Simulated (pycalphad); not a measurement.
All values are pycalphad results on the COST 507 light-alloy database (1999) (1 atm), not direct measurements. These are 1990s assessments: newer ones move some temperatures and phases. Kinetics are ignored, which matters at the lower temperatures.

## Al-2.83Li-1.24Cu (at.%): equilibrium cooling sequence

| T (K) | phases above | phases below |
|---|---|---|
| 926.3 | liquid | fcc + liquid |
| 847.7 | fcc + liquid | fcc |
| 752.8 | fcc | ALCULI_TB + fcc |
| 688.2 | ALCULI_TB + fcc | ALCULI_T1 + ALCULI_TB + fcc |
| 639.3 | ALCULI_T1 + ALCULI_TB + fcc | ALCULI_T1 + fcc |
| 531.2 | ALCULI_T1 + fcc | ALCULI_T1 + ALCULI_T2 + fcc |

Changes were sought between steps of 20 K, so a narrower field can be missed.

Database names, with the compositions (at.%) that they take in these runs: ALCULI_TB: Al 60 Cu 32 Li 8; ALCULI_T1: Al 50 Li 25 Cu 25; ALCULI_T2: Al 57 Li 32 Cu 11.
